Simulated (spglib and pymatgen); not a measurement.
```cif
data_Si8Sr4
_chemical_formula_sum 'Sr4 Si8'
_space_group_name_H-M_alt 'P4332'
_space_group_IT_number 212
_space_group_name_Hall 'P 4acd 2ab 3'
_cell_length_a 6.54341
_cell_length_b 6.54341
_cell_length_c 6.54341
_cell_angle_alpha 90.000
_cell_angle_beta 90.000
_cell_angle_gamma 90.000
loop_
_atom_site_label
_atom_site_type_symbol
_atom_site_symmetry_multiplicity
_atom_site_Wyckoff_symbol
_atom_site_fract_x
_atom_site_fract_y
_atom_site_fract_z
_atom_site_occupancy
Sr1 Sr 4 a 0.12500 0.12500 0.12500 1
Si1 Si 8 c 0.42196 0.42196 0.42196 1
```

What layers does a cut along (111) meet, and what is the surface unit cell?

Surface mesh 9.254 Å × 9.254 Å, angle 120.0°, area 74.16 Å². The stacking repeats (up to a lateral shift) every 3.778 Å. Layers (atoms within 0.1 Å grouped), per mesh:

| layer | height (Å) | atoms | gap to next (Å) |
|---|---|---|---|
| 1 | 0.00 | Si3 | 0.35 |
| 2 | 0.35 | Si | 0.41 |
| 3 | 0.77 | Sr | 0.41 |
| 4 | 1.18 | Si | 0.35 |
| 5 | 1.53 | Si3 | 1.12 |
| 6 | 2.66 | Sr3 | 1.12 |

Coordinates from mp-496 of the Materials Project (computed, not measured). Worked out with spglib and pymatgen to 0.01 Å.
